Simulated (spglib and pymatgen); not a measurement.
```yaml
crystal:
  lattice:
    - [4.58668, 0.00000, 0.00000]
    - [-2.29334, 3.97218, 0.00000]
    - [0.00000, 0.00000, 17.30838]
  atoms:
    - { symbol: La, position: [0.00000, 0.00000, 0.75000] }
    - { symbol: La, position: [0.00000, 0.00000, 0.25000] }
    - { symbol: La, position: [0.00000, 0.00000, 0.50000] }
    - { symbol: La, position: [0.00000, 0.00000, 0.00000] }
    - { symbol: Zn, position: [0.66667, 0.33333, 0.84407] }
    - { symbol: Zn, position: [0.33333, 0.66667, 0.15593] }
    - { symbol: Zn, position: [0.33333, 0.66667, 0.34407] }
    - { symbol: Zn, position: [0.66667, 0.33333, 0.65593] }
    - { symbol: Sn, position: [0.66667, 0.33333, 0.11679] }
    - { symbol: Sn, position: [0.33333, 0.66667, 0.88321] }
    - { symbol: Sn, position: [0.33333, 0.66667, 0.61679] }
    - { symbol: Sn, position: [0.66667, 0.33333, 0.38321] }
```

Q: Give the reciprocal lattice vectors (with 2π) and the volume of the Brillouin zone.

A: rows in 1/Å:
```
1.3699  0.7909  0.0000
0.0000  1.5818  0.0000
0.0000  0.0000  0.3630
```

Zone volume 0.7866 Å⁻³.

Q: Reduce the Γ-centred 12×12×2 Monkhorst–Pack mesh by symmetry and time reversal: how many points are left?

A: 38 of 288.

Structure: Materials Project mp-20190, relaxed with DFT. By spglib and pymatgen, symprec 0.01 Å.
